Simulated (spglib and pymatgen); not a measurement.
**ZrSb in Cmcm**

```cif
data_Sb12Zr12
_chemical_formula_sum 'Zr12 Sb12'
_space_group_name_H-M_alt 'Cmcm'
_space_group_IT_number 63
_space_group_name_Hall '-C 2c 2'
_cell_length_a 3.84417
_cell_length_b 10.49362
_cell_length_c 14.13956
_cell_angle_alpha 90.000
_cell_angle_beta 90.000
_cell_angle_gamma 90.000
loop_
_atom_site_label
_atom_site_type_symbol
_atom_site_symmetry_multiplicity
_atom_site_Wyckoff_symbol
_atom_site_fract_x
_atom_site_fract_y
_atom_site_fract_z
_atom_site_occupancy
Zr1 Zr 4 c 0.00000 0.62212 0.25000 1
Zr2 Zr 8 f 0.00000 0.07199 0.60750 1
Sb1 Sb 4 c 0.00000 0.33270 0.25000 1
Sb2 Sb 8 f 0.00000 0.64142 0.04902 1
```

Question: What layers does a cut along (001) meet, and what is the surface unit cell?

Answer: Surface mesh 3.844 Å × 5.588 Å, angle 110.1°, area 20.17 Å². The stacking repeats (up to a lateral shift) every 14.140 Å. Layers (atoms within 0.1 Å grouped), per mesh:

| layer | height (Å) | atoms | gap to next (Å) |
|---|---|---|---|
| 1 | 0.00 | Zr | 0.83 |
| 2 | 0.83 | Sb | 1.39 |
| 3 | 2.21 | Sb | 0.83 |
| 4 | 3.04 | Zr | 2.01 |
| 5 | 5.05 | Sb Zr | 2.01 |
| 6 | 7.07 | Zr | 0.83 |
| 7 | 7.90 | Sb | 1.39 |
| 8 | 9.28 | Sb | 0.83 |
| 9 | 10.11 | Zr | 2.01 |
| 10 | 12.12 | Sb Zr | 2.01 |

Coordinates from mp-10638 of the Materials Project (computed, not measured). (spglib and pymatgen; tolerance 0.01 Å.)
